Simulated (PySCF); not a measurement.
Gas-phase reaction: 2 BCl3 + 3 H2 + 2 N → 2 BCl3.NH3

Energies from PySCF (xtb for GFN2), thermal terms from the rigid-rotor harmonic-oscillator model, ideal gas at 1 bar. † marks an energy on the PBE0/def2-TZVP geometry and frequencies; other levels use their own. MP2 freezes the core. Open shells (unrestricted): N (multiplicity 4); the rest are closed-shell singlets. GFN2 has no spin-polarisation term. B3LYP is the form with VWN-RPA correlation. Adducts (BCl3.NH3) have no counterpoise correction, and HF, PBE, BLYP, B3LYP and PBE0 lack dispersion. BCl3.NH3: computed as isolated molecules; such fragments, hydroxides, amides, oligomers or adducts are transient or little studied in the gas. MP2 isn't extrapolated to the basis-set limit; its ΔH°(298 K) is -1170.5 kJ in def2-SVP and -1235.1 kJ in def2-TZVPP. The harmonic model lacks anharmonicity and excited electronic states, which grow with temperature; levels with a mode under 35 cm⁻¹ are left out. Internal rotation in BCl3.NH3 is treated as a harmonic vibration of one conformer, which makes the entropy rough.

ΔH° and ΔS° at 298 K: B3LYP/def2-TZVP† -1180 kJ, -615 J/K; BLYP/def2-TZVP† -1163 kJ, -615 J/K; GFN2-xTB -1894 kJ, -594 J/K; M06-2X/def2-TZVP† -1236 kJ, -615 J/K; MP2/def2-SVP† -1170 kJ, -615 J/K; PBE/def2-SVP -1326 kJ, -608 J/K.

### Question
With the heat capacities included, give log10 K (1 bar) at 500, 800, 1000, 1600, 2000 K from B3LYP/def2-TZVP†, BLYP/def2-TZVP†, GFN2-xTB, M06-2X/def2-TZVP†, MP2/def2-SVP†, PBE/def2-SVP.

### Answer
```csv
T (K),B3LYP/def2-TZVP†,BLYP/def2-TZVP†,GFN2-xTB,M06-2X/def2-TZVP†,MP2/def2-SVP†,PBE/def2-SVP
500,90.8,89.0,166.6,96.7,89.8,106.5
800,44.1,43.0,92.0,47.8,43.5,54.1
1000,28.5,27.6,67.2,31.4,28.0,36.6
1600,5.2,4.6,29.9,7.0,4.9,10.5
2000,-2.5,-3.0,17.6,-1.0,-2.8,1.9
```
